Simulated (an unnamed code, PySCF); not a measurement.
F₃Si, SMILES F[Si](F)F (connectivity only; charge and spin as stated), charge +1, multiplicity 1.

The structure is a stationary point at TPSSh-D3(BJ)/def2-TZVP. The spin state was assumed, not searched. The isomer is the one that the SMILES or the coordinates give; other isomers of the formula were not compared.

Vertical ionisation energy (IE) and electron affinity (EA) in eV. Rows of orbital energies are one-electron estimates. Where ΔSCF, EOM or ADC give a negative EA the extra electron is unbound and the value depends on the basis.

| level | IE | EA |
|---|---|---|
| −ε(HOMO), −ε(LUMO), CAM-B3LYP/def2-TZVPD (PySCF) | 22.00 | 8.78 |
| −ε(HOMO), −ε(LUMO), PBE/def2-TZVPD (PySCF) | 18.26 | 10.81 |
| ADC(2)/aug-cc-pVDZ (PySCF) | 22.53 | 6.99 |
| ΔSCF, PBE0/def2-SVPD (unnamed code), final states of multiplicity 2 and 2 | … | … |
| ΔSCF, PBE/def2-SVPD (unnamed code), final states of multiplicity 2 and 2 | 22.64 | 7.54 |

Task: Complete the blanks. (The exact figures need the calculation; the answer reports its results.)

Result: 
- ΔSCF, PBE0/def2-SVPD (unnamed code), final states of multiplicity 2 and 2, IE: 23.50
- ΔSCF, PBE0/def2-SVPD (unnamed code), final states of multiplicity 2 and 2, EA: 7.49

Task: What vertical singlet–triplet gap does ΔSCF give with PBE0/def2-SVPD (unnamed code) and with PBE/def2-SVPD (unnamed code)? (The exact figures need the calculation; the answer reports its results.)

Result: 8.39 and 7.50 eV (triplet above singlet where positive).

Task: Beyond the first one, list the lowest photoelectron lines from PySCF with ADC(2)/aug-cc-pVDZ with their pole strengths (two spins summed). (An estimate is asked for; the answer gives what the named calculation found.)

Result: 23.36 eV (1.76), 23.36 eV (1.76), 23.59 eV (1.76), 23.59 eV (1.76), 24.55 eV (1.77).
